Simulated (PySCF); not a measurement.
Gas-phase reaction: 2 BCl₂ + 3 F₂ → 2 BF₃ + 4 Cl

Method: PySCF energies (xtb for GFN2) plus ideal-gas RRHO corrections (1 bar). The comparison is the NASA 1993 polynomial table, which mixes measured and estimated data. After a fit of one offset per element over all species, the range-separated, M06-2X, PBE0/def2-QZVP and CCSD(T)/def2-TZVPP enthalpies, where run, lie to one side of the table for BCl₂ (+48 kJ/mol): a fault of the table's entry, another state or a shared error of the levels is possible; this was not checked at source. † marks an energy on the PBE0/def2-TZVP geometry and frequencies; other levels use their own. CCSD(T) freezes the core. 6-31G* has spherical d functions here. Open shells (unrestricted): BCl₂ (multiplicity 2), Cl (multiplicity 2); the rest are closed-shell singlets. GFN2 has no spin-polarisation term. Spin-orbit splitting is ignored; it lowers the true energy and changes the entropy of Cl. B3LYP is the form with VWN-RPA correlation. For this reaction the table lies outside the span of B3LYP, CCSD(T), M06-2X, MP2, PBE0, r2SCAN, ωB97M-V, ωB97X-V in their largest bases here; which side is off was not settled. CCSD(T) isn't extrapolated to the basis-set limit. The table's entry may be an old estimate for BCl₂ (not checked at source).

```tsv
level	ΔH°(298 K), kJ
table	-1627.1
B3LYP/6-31G*	-1728.2
CCSD(T)/def2-SVP†	[?]
GFN2-xTB	[?]
PBE/def2-SVP	[?]
PBE0/def2-TZVP	-1664.1
```

Task: Fill in the missing entries.

Result: 
- CCSD(T)/def2-SVP†, ΔH°(298 K), kJ: -1789.2
- GFN2-xTB, ΔH°(298 K), kJ: -1293.5
- PBE/def2-SVP, ΔH°(298 K), kJ: -1561.3
